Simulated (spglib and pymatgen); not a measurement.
```
CELL_PARAMETERS angstrom
      4.82971     0.00000     0.00000
     -2.41486     4.18265     0.00000
      0.00000     0.00000     7.98289
ATOMIC_POSITIONS crystal
  Sr 0.00000 0.00000 0.00000
  Mg 0.66667 0.33333 0.37504
  Mg 0.33333 0.66667 0.62496
  Bi 0.66667 0.33333 0.74673
  Bi 0.33333 0.66667 0.25327
```

Compute the reciprocal basis b1, b2, b3 (a_i·b_j = 2π δ_ij).

rows in 1/Å:
```
1.3009  0.7511  0.0000
0.0000  1.5022  0.0000
0.0000  0.0000  0.7871
```

Zone volume 1.538 Å⁻³.

How many irreducible k-points remain of a Γ-centred 6×6×3 mesh, with time reversal?

17 of 108.

Coordinates from mp-1069695 of the Materials Project (computed, not measured). Worked out with spglib and pymatgen to 0.01 Å.
